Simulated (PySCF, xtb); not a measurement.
SiH2I2, SMILES I[SiH2]I.

Harmonic wavenumbers (cm⁻¹) from GFN2-xTB run with xtb 6.7.1 at its own minimum, in rising order: 76, 364, 452, 463, 603, 718, 762, 2396, 2400.

Question: What does PBE-D3(BJ)/def2-SVP (PySCF) give at its own minimum? (The exact figures need the calculation; the answer reports its results.)

Answer: 82, 317, 387, 476, 632, 765, 883, 2177, 2198. Paired by order, the mean absolute difference is 83 cm⁻¹ and the zero-point energies are 11.8 and 11.3 kcal/mol.
